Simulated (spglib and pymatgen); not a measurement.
```
CELL_PARAMETERS angstrom
      4.55613     0.00000     0.00000
      0.00000     2.52281     2.51349
      0.00000    -2.52281     2.51349
ATOMIC_POSITIONS crystal
  Li 0.50000 0.46007 0.46007
  Li 0.50000 0.96007 0.96007
  H  0.10306 0.42044 0.92044
  H  0.89694 0.92044 0.42044
  O  0.31016 0.45834 0.95834
  O  0.68984 0.95834 0.45834
```

Compute the reciprocal basis b1, b2, b3 (a_i·b_j = 2π δ_ij).

rows in 1/Å:
```
 1.3791   0.0000   0.0000
 0.0000   1.2453   1.2499
 0.0000  -1.2453   1.2499
```

Zone volume 4.293 Å⁻³.

Reduce the Γ-centred 5×6×6 Monkhorst–Pack mesh by symmetry and time reversal: how many points are left?

39 of 180.

The structure is the DFT-relaxed one (GGA, GGA+U or r2SCAN) of Materials Project entry mp-625998. (spglib and pymatgen; tolerance 0.01 Å.)
